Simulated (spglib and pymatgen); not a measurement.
GdInNi₄ structure problem

A powder of GdInNi₄ is cubic.

Simulated powder pattern, Cu Kα, λ = 1.54184 Å (kinematic, ideal powder, no thermal factors, no anomalous dispersion; the 18 strongest lines at most, above 1 %, up to 2θ = 90°):

```
2θ (°)  I/Imax (%)
------  ----------
21.96          7.3
25.41          1.6
36.25           57
42.78          100
44.79           19
57.29          2.2
65.20           20
69.70           30
76.94           22
81.18          1.7
88.14          9.0
```

Question: What lattice and cell parameters give these lines?

Answer: With 1/d² = (h² + k² + l²)/a², the values of sin²θ stand in the ratios 3 : 4 : 8 : 11 : 12 : 19 : 24 : 27 : 32 : 35 : 40. Centring F, a = 7.0100 Å, b = 7.0100 Å, c = 7.0100 Å, α = 90.00°, β = 90.00°, γ = 90.00°. Lines: 21.96° (111), 25.41° (200), 36.25° (220), 42.78° (311), 44.79° (222), 57.29° (331), 65.20° (422), 69.70° (511)+(333), 76.94° (440), 81.18° (531), 88.14° (620). The structure behind the pattern has space group F-43m (No. 216); the lines alone need not fix it.

Coordinates from mp-1206797 of the Materials Project (computed, not measured). (spglib and pymatgen; tolerance 0.01 Å.)
